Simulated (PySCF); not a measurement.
Gas-phase reaction: 4 GeCl₃ + Ge₂H₆ = 3 GeHCl + 3 GeHCl₃

Method: PySCF energies plus ideal-gas RRHO corrections (1 bar). † marks an energy on the PBE0/def2-TZVP geometry and frequencies. Open shells (unrestricted): GeCl₃ (multiplicity 2); the rest are closed-shell singlets. B3LYP is the form with VWN-RPA correlation. Ge: all electrons, no relativistic terms. GeCl₃, GeHCl: computed as isolated molecules; such fragments, hydroxides, amides, oligomers or adducts are transient or little studied in the gas.

PBE0/def2-SVP† gives ΔH°(298 K) = -57 kJ.

What do ωB97M-V/def2-TZVP†, B3LYP/def2-TZVP†, LDA/def2-TZVP† give?

ωB97M-V/def2-TZVP†: -112 kJ; B3LYP/def2-TZVP†: -99 kJ; LDA/def2-TZVP†: -29 kJ. For scale, ΔH°(298 K) is -57 kJ at this level, -112 kJ at ωB97M-V/def2-TZVP†, and runs from -114 to -20 kJ over the 18 levels computed.
